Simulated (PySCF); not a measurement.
Be(SeH)(OSiH3) (BeH₄OSeSi), SMILES [O]([Be][SeH])[SiH3].

The structure is a stationary point at PBE0-D3(BJ)/def2-SVP. The structure was generated by enumeration; whether it is a known compound was not checked. Other conformers were not sampled.

These are PBE/def2-TZVPD (PySCF) values and carry that method's errors.

Gas-phase values at a fixed geometry.

Computed frontier levels, gap, dipole moment and polarisability:
```json
{
 "highest_occupied_level": "-6.09 eV",
 "lowest_empty_level": "-1.45 eV",
 "orbital_gap": "4.64 eV",
 "dipole_moment": "0.81 D",
 "quadrupole, principal values (traceless, Buckingham form, about the centre of nuclear charge)": "-3.32, -1.65, 4.98 D·Å",
 "mean_static_polarisability": "79.2 bohr³ (11.74 Å³)",
 "polarisability_principal_values": "67.8, 69.2, 100.7 bohr³"
}
```
